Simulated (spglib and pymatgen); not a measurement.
The cell below is in an arbitrary setting: basis, origin, orientation and order of atoms are not standard.

```cif
data_CaGa2
_chemical_formula_sum 'Ca1 Ga2'
_space_group_name_H-M_alt 'P 1'
_space_group_IT_number 1
_cell_length_a 4.23886
_cell_length_b 4.41641
_cell_length_c 8.56787
_cell_angle_alpha 58.972
_cell_angle_beta 137.911
_cell_angle_gamma 90.000
loop_
_space_group_symop_operation_xyz
  'x, y, z'
loop_
_atom_site_label
_atom_site_type_symbol
_atom_site_fract_x
_atom_site_fract_y
_atom_site_fract_z
_atom_site_occupancy
Ca1 Ca 0.43279 0.61000 0.55413 1
Ga1 Ga 0.43279 0.77667 0.88746 1
Ga2 Ga 0.43279 0.44334 0.22079 1
```

What is the symmetry of this crystal? Give space group, standard cell and sites.

Hexagonal, point group 6/mmm, Pearson symbol hP3; the primitive cell holds 3 atoms. Sites, in one of the equivalent choices of origin:

Space group P6/mmm (No. 191); a = 4.2389 Å, b = 4.2389 Å, c = 4.4164 Å, α = 90.00°, β = 90.00°, γ = 120.00°

```json
[
 {"atom": "Ca", "site": "1a", "symmetry": "6/mmm", "x": "0.0000", "y": "0.0000", "z": "0.0000"},
 {"atom": "Ga", "site": "2d", "symmetry": "-6m2", "x": "0.3333", "y": "0.6667", "z": "0.5000"}
]
```

The structure is the DFT-relaxed one (GGA, GGA+U or r2SCAN) of Materials Project entry mp-992. (spglib and pymatgen; tolerance 0.01 Å.)
